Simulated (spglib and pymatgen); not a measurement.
Simulated powder pattern, Fe Kα, λ = 1.93735 Å (kinematic, ideal powder, no thermal factors, no anomalous dispersion; the 14 strongest lines at most, above 1 %, up to 2θ = 90°):

```csv
2θ (°),I/Imax (%)
28.79,1.2
28.81,2.4
41.18,100
41.19,50
51.03,26
59.64,19
59.67,39
75.05,18
75.07,37
89.40,25
89.42,12
```

Problem. Pick the candidate that matches the pattern.
A) Sr2MnWO6, P2₁/c (No. 14), a = 5.7466 Å, b = 5.7900 Å, c = 9.9495 Å, α = γ = 90.00°, β = 125.20°
B) Sm2TiMnO6, P2₁/c (No. 14), a = 5.4690 Å, b = 5.7827 Å, c = 9.5804 Å, α = γ = 90.00°, β = 124.51°
C) Sr2TiMnO6, I4/m (No. 87), a = b = 5.5074 Å, c = 7.7917 Å, α = β = γ = 90.00°
D) Sr2MnMoO6, P2₁/c (No. 14), a = 5.7334 Å, b = 5.7626 Å, c = 9.9116 Å, α = γ = 90.00°, β = 125.21°

Solution. C, Sr2TiMnO6, I4/m (No. 87), a = b = 5.5074 Å, c = 7.7917 Å, α = β = γ = 90.00°

Other candidates: Sm2TiMnO6, DFT-relaxed, Materials Project mp-18794; Sr2MnMoO6, DFT-relaxed, Materials Project mp-555929; Sr2MnWO6, DFT-relaxed, Materials Project mp-19315.

Coordinates from mp-1206645 of the Materials Project (computed, not measured). (spglib and pymatgen; tolerance 0.01 Å.)
